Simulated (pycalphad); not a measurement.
Effect of Ta content in Ti-Ta

All values are pycalphad results on the COST 507 light-alloy database (1999) (1 atm), not direct measurements. The database dates from 1999; later assessments differ in places, in temperatures and in the compounds included. Phase fractions are per mole of atoms.

```json
[
 {"alloy": "Ti-20.95Ta (at.%)", "liquidus (°C)": "1911", "first solid": "BCC_A2", "solidus (°C)": "1825", "phases at 977 °C": "BCC_A2 1.00"},
 {"alloy": "Ti-31.42Ta (at.%)", "liquidus (°C)": "2027", "first solid": "BCC_A2", "solidus (°C)": "1902", "phases at 977 °C": "BCC_A2 1.00"},
 {"alloy": "Ti-41.9Ta (at.%)", "liquidus (°C)": "2150", "first solid": "BCC_A2", "solidus (°C)": "1986", "phases at 977 °C": "BCC_A2 1.00"},
 {"alloy": "Ti-62.85Ta (at.%)", "liquidus (°C)": "2432", "first solid": "BCC_A2", "solidus (°C)": "2204", "phases at 977 °C": "BCC_A2 1.00"},
 {"alloy": "Ti-83.8Ta (at.%)", "liquidus (°C)": "2759", "first solid": "BCC_A2", "solidus (°C)": "2549", "phases at 977 °C": "BCC_A2 1.00"}
]
```

BCC_A2 is bcc.
